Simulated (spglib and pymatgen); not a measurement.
# TiSnSb in Fddd

```cif
data_Sb16Sn16Ti16
_chemical_formula_sum 'Ti16 Sn16 Sb16'
_space_group_name_H-M_alt 'Fddd :1'
_space_group_IT_number 70
_space_group_name_Hall 'F 2 2 -1d'
_cell_length_a 5.48336
_cell_length_b 9.81032
_cell_length_c 19.49289
_cell_angle_alpha 90.000
_cell_angle_beta 90.000
_cell_angle_gamma 90.000
loop_
_space_group_symop_operation_xyz
  'x, y, z'
  '-x, -y, z'
  'x, -y, -z'
  '-x, y, -z'
  '-x+1/4, -y+1/4, -z+1/4'
  'x+1/4, y+1/4, -z+1/4'
  '-x+1/4, y+1/4, z+1/4'
  'x+1/4, -y+1/4, z+1/4'
  'x, y+1/2, z+1/2'
  '-x, -y+1/2, z+1/2'
  'x, -y+1/2, -z+1/2'
  '-x, y+1/2, -z+1/2'
  '-x+1/4, -y+3/4, -z+3/4'
  'x+1/4, y+3/4, -z+3/4'
  '-x+1/4, y+3/4, z+3/4'
  'x+1/4, -y+3/4, z+3/4'
  'x+1/2, y, z+1/2'
  '-x+1/2, -y, z+1/2'
  'x+1/2, -y, -z+1/2'
  '-x+1/2, y, -z+1/2'
  '-x+3/4, -y+1/4, -z+3/4'
  'x+3/4, y+1/4, -z+3/4'
  '-x+3/4, y+1/4, z+3/4'
  'x+3/4, -y+1/4, z+3/4'
  'x+1/2, y+1/2, z'
  '-x+1/2, -y+1/2, z'
  'x+1/2, -y+1/2, -z'
  '-x+1/2, y+1/2, -z'
  '-x+3/4, -y+3/4, -z+1/4'
  'x+3/4, y+3/4, -z+1/4'
  '-x+3/4, y+3/4, z+1/4'
  'x+3/4, -y+3/4, z+1/4'
loop_
_atom_site_label
_atom_site_type_symbol
_atom_site_symmetry_multiplicity
_atom_site_Wyckoff_symbol
_atom_site_fract_x
_atom_site_fract_y
_atom_site_fract_z
_atom_site_occupancy
Ti1 Ti 16 g 0.00000 0.00000 0.12646 1
Sn1 Sn 16 f 0.00000 0.16684 0.00000 1
Sb1 Sb 16 g 0.00000 0.00000 0.42253 1
```

Task: How many optical modes are there at Γ, of which symmetry, and which show in IR and Raman spectra?

Result: Point group mmm, 12 atoms in the primitive cell, 36 modes. Γ = 3Ag + 4B1g + 5B2g + 6B3g + 3Au + 4B1u + 5B2u + 6B3u. Acoustic: B1u + B2u + B3u. IR active: 3B1u + 4B2u + 5B3u. Raman active: 3Ag + 4B1g + 5B2g + 6B3g. Silent: 3Au. (Labels as in phonopy's character tables, standard setting.)

Coordinates from mp-7126 of the Materials Project (computed, not measured). (spglib and pymatgen; tolerance 0.01 Å.)
